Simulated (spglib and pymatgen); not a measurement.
# DyAsO4: a form to analyse

```cif
data_As4Dy4O16
_chemical_formula_sum 'Dy4 As4 O16'
_space_group_name_H-M_alt 'I41/amd :1'
_space_group_IT_number 141
_space_group_name_Hall 'I 4bw 2bw -1bw'
_cell_length_a 7.05955
_cell_length_b 7.05955
_cell_length_c 6.30671
_cell_angle_alpha 90.000
_cell_angle_beta 90.000
_cell_angle_gamma 90.000
loop_
_atom_site_label
_atom_site_type_symbol
_atom_site_symmetry_multiplicity
_atom_site_Wyckoff_symbol
_atom_site_fract_x
_atom_site_fract_y
_atom_site_fract_z
_atom_site_occupancy
Dy1 Dy 4 b 0.00000 0.00000 0.50000 1
As1 As 4 a 0.00000 0.00000 0.00000 1
O1 O 16 h 0.18185 0.00000 0.17534 1
```

### Question
Treat the ions as point charges Dy +3, As +5, O -2: what are the Madelung potentials and the lattice sum per formula unit?

### Answer
Ewald energy -287.88 eV per DyAsO4 (-27776 kJ/mol). Potentials: Dy (4b) -32.40 V, As (4a) -53.60 V, O (16h) 26.32 V (zero of potential: the cell average). This is the point-charge term alone, without repulsion, polarisation or covalency.

The structure is the DFT-relaxed one (GGA, GGA+U or r2SCAN) of Materials Project entry mp-5632. Worked out with spglib and pymatgen to 0.01 Å.
